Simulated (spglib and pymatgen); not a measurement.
## CaMn₃P₃O₁₃ in P2₁/m

Space group P2₁/m (No. 11); a = 7.7786 Å, b = 6.2646 Å, c = 10.3763 Å, α = γ = 90.00°, β = 99.45°

```json
[
 {"atom": "Ca", "site": "2e", "symmetry": "m", "x": "0.6551", "y": "0.2500", "z": "0.1928"},
 {"atom": "Mn", "site": "2e", "symmetry": "m", "x": "0.3487", "y": "0.7500", "z": "0.2060"},
 {"atom": "Mn", "site": "2e", "symmetry": "m", "x": "0.2288", "y": "0.2500", "z": "0.5648"},
 {"atom": "Mn", "site": "2a", "symmetry": "-1", "x": "0.0000", "y": "0.0000", "z": "0.0000"},
 {"atom": "P", "site": "2e", "symmetry": "m", "x": "0.2104", "y": "0.7500", "z": "0.4849"},
 {"atom": "P", "site": "2e", "symmetry": "m", "x": "0.2577", "y": "0.2500", "z": "0.2401"},
 {"atom": "P", "site": "2e", "symmetry": "m", "x": "0.3162", "y": "0.2500", "z": "0.8857"},
 {"atom": "O", "site": "2e", "symmetry": "m", "x": "0.3600", "y": "0.2500", "z": "0.7429"},
 {"atom": "O", "site": "4f", "symmetry": "1", "x": "0.7499", "y": "0.0592", "z": "0.4158"},
 {"atom": "O", "site": "2e", "symmetry": "m", "x": "0.2116", "y": "0.2500", "z": "0.3763"},
 {"atom": "O", "site": "4f", "symmetry": "1", "x": "0.2116", "y": "0.0450", "z": "0.9031"},
 {"atom": "O", "site": "2e", "symmetry": "m", "x": "0.3487", "y": "0.7500", "z": "0.3937"},
 {"atom": "O", "site": "2e", "symmetry": "m", "x": "0.1176", "y": "0.7500", "z": "0.0864"},
 {"atom": "O", "site": "2e", "symmetry": "m", "x": "0.0265", "y": "0.7500", "z": "0.4097"},
 {"atom": "O", "site": "4f", "symmetry": "1", "x": "0.3759", "y": "0.0587", "z": "0.2132"},
 {"atom": "O", "site": "2e", "symmetry": "m", "x": "0.4982", "y": "0.7500", "z": "0.0344"},
 {"atom": "O", "site": "2e", "symmetry": "m", "x": "0.0887", "y": "0.2500", "z": "0.1379"}
]
```

Question: List all atoms of the conventional cell.

Answer: 40 atoms, in fractional coordinates:

| atom | x | y | z |
|---|---|---|---|
| Ca | 0.3449 | 0.7500 | 0.8072 |
| Ca | 0.6551 | 0.2500 | 0.1928 |
| Mn | 0.3487 | 0.7500 | 0.2060 |
| Mn | 0.6513 | 0.2500 | 0.7940 |
| Mn | 0.2288 | 0.2500 | 0.5648 |
| Mn | 0.7712 | 0.7500 | 0.4352 |
| Mn | 0.0000 | 0.0000 | 0.0000 |
| Mn | 0.0000 | 0.5000 | 0.0000 |
| P | 0.2104 | 0.7500 | 0.4849 |
| P | 0.7896 | 0.2500 | 0.5151 |
| P | 0.2577 | 0.2500 | 0.2401 |
| P | 0.7423 | 0.7500 | 0.7599 |
| P | 0.3162 | 0.2500 | 0.8857 |
| P | 0.6838 | 0.7500 | 0.1143 |
| O | 0.3600 | 0.2500 | 0.7429 |
| O | 0.6400 | 0.7500 | 0.2571 |
| O | 0.2501 | 0.5592 | 0.5842 |
| O | 0.2501 | 0.9408 | 0.5842 |
| O | 0.7499 | 0.0592 | 0.4158 |
| O | 0.7499 | 0.4408 | 0.4158 |
| O | 0.2116 | 0.2500 | 0.3763 |
| O | 0.7884 | 0.7500 | 0.6237 |
| O | 0.2116 | 0.0450 | 0.9031 |
| O | 0.2116 | 0.4550 | 0.9031 |
| O | 0.7884 | 0.5450 | 0.0969 |
| O | 0.7884 | 0.9550 | 0.0969 |
| O | 0.3487 | 0.7500 | 0.3937 |
| O | 0.6513 | 0.2500 | 0.6063 |
| O | 0.1176 | 0.7500 | 0.0864 |
| O | 0.8824 | 0.2500 | 0.9136 |
| O | 0.0265 | 0.7500 | 0.4097 |
| O | 0.9735 | 0.2500 | 0.5903 |
| O | 0.3759 | 0.0587 | 0.2132 |
| O | 0.3759 | 0.4413 | 0.2132 |
| O | 0.6241 | 0.5587 | 0.7868 |
| O | 0.6241 | 0.9413 | 0.7868 |
| O | 0.4982 | 0.7500 | 0.0344 |
| O | 0.5018 | 0.2500 | 0.9656 |
| O | 0.0887 | 0.2500 | 0.1379 |
| O | 0.9113 | 0.7500 | 0.8621 |

Structure: Materials Project mp-1047886, relaxed with DFT. Worked out with spglib and pymatgen to 0.01 Å.
